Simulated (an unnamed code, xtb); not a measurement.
One start relaxed at several levels (xtb for GFN2-xTB, else the unnamed code in def2-TZVP; the unnamed code runs unrestricted): [Si(Me)3(OH)]+ (intended: bonds 9 C–H, 3 C–Si, 1 H–O, 1 O–Si), flat 2D drawing taken as the geometry.

```xyz
15

C     -0.9368    -0.9860     1.3566
Si    -0.2825     0.1035     0.0283
C      0.3718     1.1929    -1.3000
C      1.3388    -0.7581     0.1202
O     -1.9038     0.9651    -0.0636
H     -1.3228    -1.6288     2.1403
H     -1.8954    -0.4765     1.3022
H     -0.0330    -1.5698     1.5062
H      0.7580     1.8359    -2.0840
H     -0.5309     1.7760    -1.4494
H      1.3688     0.7665    -1.3416
H      2.2954    -1.2665     0.1745
H      1.8396    -0.1809    -0.6527
H      1.0718    -1.4592     0.9059
H     -2.1390     1.6859    -0.6430
```
Charge +1, spin multiplicity 2.

Bonds are judged by distance (1.2 times the sum of covalent radii, 1.32 for bridging hydrogen, 1.5 where pieces are held stiffly; atoms across a flat four-ring of two O, N, S or halogen bridges, and doubly bridged s-block atoms, are not joined).

The multiplicity alone is fixed; the levels may sit in different spatial states.

```json
[
 {"level": "GFN2-xTB", "first stationary point": "minimum", "lowering from it (kcal/mol)": "0.0", "final structure": "same bonds", "point group": "Cs", "C–Si bonds (Å)": "1.881 to 1.968", "O–Si bonds (Å)": "1.597", "C–H bonds (Å)": "1.082 to 1.090", "lowest mode (cm⁻¹)": "69", "rough cost (core-s, shared machine)": "-"},
 {"level": "PBE", "first stationary point": "very flat minimum (lowest mode 14 cm⁻¹; its symmetry is not resolved)", "lowering from it (kcal/mol)": "0.0", "final structure": "complex of C2H7OSi + CH3 (closest contact C···H 2.2 Å, total charge +1)", "point group": "C1", "C–Si bonds (Å)": "1.816 to 1.835", "O–Si bonds (Å)": "1.607", "C–H bonds (Å)": "1.089 to 1.125", "lowest mode (cm⁻¹)": "14", "rough cost (core-s, shared machine)": "2000"},
 {"level": "PBE0", "first stationary point": "very flat minimum (lowest mode 9 cm⁻¹; its symmetry is not resolved)", "lowering from it (kcal/mol)": "0.0", "final structure": "(withheld)", "point group": "C1", "C–Si bonds (Å)": "(withheld)", "O–Si bonds (Å)": "(withheld)", "C–H bonds (Å)": "(withheld)", "lowest mode (cm⁻¹)": "9", "rough cost (core-s, shared machine)": "3000"}
]
```

Q: Estimate the withheld PBE0 entries.

A: 
- PBE0, final structure: complex of C2H7OSi + CH3 (closest contact C···H 2.4 Å, total charge +1)
- PBE0, C–Si bonds (Å): 1.807 to 1.820
- PBE0, O–Si bonds (Å): 1.585
- PBE0, C–H bonds (Å): 1.082 to 1.107

The run left the plane of its flat start without a push: numerical noise or an electronic solution of lower symmetry broke it.
GFN2-xTB: This xTB method has no spin polarisation; the multiplicity only sets the occupations.
PBE: Another start of this set ends 19.3 kcal/mol lower at this level (the intended structure, bonds 9 C–H, 3 C–Si, 1 H–O, 1 O–Si; C1).
PBE, PBE0: At the end point <S²> = 0.75.
PBE, PBE0: Which piece holds the charge and spin is not read from the run.
PBE, PBE0: Distances between the pieces and their soft modes are only loosely converged.
PBE0: Another start of this set ends 18.0 kcal/mol lower at this level (the intended structure, bonds 9 C–H, 3 C–Si, 1 H–O, 1 O–Si; C1).
